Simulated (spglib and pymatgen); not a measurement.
Simulated powder pattern, Cu Kα1, λ = 1.54056 Å (kinematic, ideal powder, no thermal factors, no anomalous dispersion; the 14 strongest lines at most, above 1 %, up to 2θ = 90°):

```json
[
 {"2θ (°)": "13.10", "I/Imax (%)": "8.1"},
 {"2θ (°)": "21.11", "I/Imax (%)": "25"},
 {"2θ (°)": "32.89", "I/Imax (%)": "53"},
 {"2θ (°)": "34.03", "I/Imax (%)": "15"},
 {"2θ (°)": "40.03", "I/Imax (%)": "18"},
 {"2θ (°)": "40.39", "I/Imax (%)": "100"},
 {"2θ (°)": "42.98", "I/Imax (%)": "54"},
 {"2θ (°)": "60.18", "I/Imax (%)": "22"},
 {"2θ (°)": "62.41", "I/Imax (%)": "17"},
 {"2θ (°)": "71.64", "I/Imax (%)": "7.6"},
 {"2θ (°)": "72.37", "I/Imax (%)": "11"},
 {"2θ (°)": "76.77", "I/Imax (%)": "11"},
 {"2θ (°)": "77.01", "I/Imax (%)": "29"},
 {"2θ (°)": "77.59", "I/Imax (%)": "11"}
]
```

Problem. Which structure gives this pattern?
A) LuGa5Co, P4/mmm (No. 123), a = b = 4.2053 Å, c = 6.7510 Å, α = β = γ = 90.00°
B) Lu3GaC, Pm-3m (No. 221), a = b = c = 4.6857 Å, α = β = γ = 90.00°
C) Lu3Ga5Co, P-62m (No. 189), a = b = 6.7370 Å, c = 4.1071 Å, α = β = 90.00°, γ = 120.00°
D) Lu(TiGa2)2, I4/mmm (No. 139), a = b = 6.6492 Å, c = 5.4271 Å, α = β = γ = 90.00°

Solution. A, LuGa5Co, P4/mmm (No. 123), a = b = 4.2053 Å, c = 6.7510 Å, α = β = γ = 90.00°

Other candidates: Lu(TiGa2)2, DFT-relaxed, Materials Project mp-1025335; Lu3GaC, DFT-relaxed, Materials Project mp-1206912; Lu3Ga5Co, DFT-relaxed, Materials Project mp-1206831.

Structure: Materials Project mp-1025155, relaxed with DFT. By spglib and pymatgen, symprec 0.01 Å.
